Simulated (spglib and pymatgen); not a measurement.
## BaSn3 in P6₃/mmc

```cif
data_Ba2Sn6
_chemical_formula_sum 'Ba2 Sn6'
_space_group_name_H-M_alt 'P63/mmc'
_space_group_IT_number 194
_space_group_name_Hall '-P 6c 2c'
_cell_length_a 7.34791
_cell_length_b 7.34791
_cell_length_c 5.64984
_cell_angle_alpha 90.000
_cell_angle_beta 90.000
_cell_angle_gamma 120.000
loop_
_atom_site_label
_atom_site_type_symbol
_atom_site_symmetry_multiplicity
_atom_site_Wyckoff_symbol
_atom_site_fract_x
_atom_site_fract_y
_atom_site_fract_z
_atom_site_occupancy
Ba1 Ba 2 c 0.33333 0.66667 0.25000 1
Sn1 Sn 6 h 0.27317 0.13658 0.25000 1
```

What layers does a cut along (001) meet, and what is the surface unit cell?

Surface mesh 7.348 Å × 7.348 Å, angle 120.0°, area 46.76 Å². The stacking repeats (up to a lateral shift) every 5.650 Å. Layers (atoms within 0.1 Å grouped), per mesh:

| layer | height (Å) | atoms | gap to next (Å) |
|---|---|---|---|
| 1 | 0.00 | Ba Sn3 | 2.82 |
| 2 | 2.82 | Ba Sn3 | 2.82 |

Coordinates from mp-7759 of the Materials Project (computed, not measured). (spglib and pymatgen; tolerance 0.01 Å.)
